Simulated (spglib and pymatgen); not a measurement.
# DyZnRh: one structure

```cif
data_Dy4Rh4Zn4
_chemical_formula_sum 'Dy4 Zn4 Rh4'
_space_group_name_H-M_alt 'Pnma'
_space_group_IT_number 62
_space_group_name_Hall '-P 2ac 2n'
_cell_length_a 6.89202
_cell_length_b 3.99719
_cell_length_c 8.06531
_cell_angle_alpha 90.000
_cell_angle_beta 90.000
_cell_angle_gamma 90.000
loop_
_space_group_symop_operation_xyz
  'x, y, z'
  '-x, -y, -z'
  '-x+1/2, -y, z+1/2'
  'x+1/2, y, -z+1/2'
  'x+1/2, -y+1/2, -z+1/2'
  '-x+1/2, y+1/2, z+1/2'
  '-x, y+1/2, -z'
  'x, -y+1/2, z'
loop_
_atom_site_label
_atom_site_type_symbol
_atom_site_symmetry_multiplicity
_atom_site_Wyckoff_symbol
_atom_site_fract_x
_atom_site_fract_y
_atom_site_fract_z
_atom_site_occupancy
Dy1 Dy 4 c 0.03882 0.25000 0.31598 1
Zn1 Zn 4 c 0.13617 0.25000 0.93702 1
Rh1 Rh 4 c 0.24445 0.75000 0.12403 1
```

Problem. Which lines does a powder of this crystal give with Ag Kα radiation (λ = 0.560885 Å)?

Solution. Simulated powder pattern, Ag Kα, λ = 0.560885 Å (kinematic, ideal powder, no thermal factors, no anomalous dispersion; the 30 strongest lines at most, above 1 %, up to 2θ = 30°):

| 2θ (°) | I/Imax (%) | hkl |
|---|---|---|
| 7.98 | 5.9 | (002) |
| 10.13 | 7.4 | (111) |
| 12.27 | 62 | (112) |
| 12.29 | 14 | (202) |
| 12.34 | 25 | (210) |
| 12.86 | 31 | (103) |
| 12.97 | 100 | (211) |
| 14.44 | 32 | (013) |
| 14.58 | 10 | (301) |
| 15.19 | 26 | (113) |
| 16.13 | 37 | (020) |
| 16.15 | 29 | (302) |
| 18.53 | 11 | (114) |
| 19.16 | 5.8 | (401) |
| 20.33 | 7.4 | (222) |
| 20.42 | 5.6 | (410) |
| 20.57 | 8.2 | (105) |
| 20.68 | 17 | (123) |
| 21.81 | 6.5 | (321) |
| 21.95 | 5.8 | (412) |
| 22.83 | 15 | (314) |
| 22.91 | 20 | (322) |
| 23.59 | 7.3 | (215) |
| 25.18 | 13 | (511) |
| 25.86 | 11 | (315) |
| 26.05 | 7.2 | (132) |
| 26.25 | 7.7 | (125) |
| 26.40 | 13 | (231) |
| 27.67 | 9.5 | (513) |
| 28.54 | 5.4 | (504) |

Coordinates from mp-13379 of the Materials Project (computed, not measured). By spglib and pymatgen, symprec 0.01 Å.
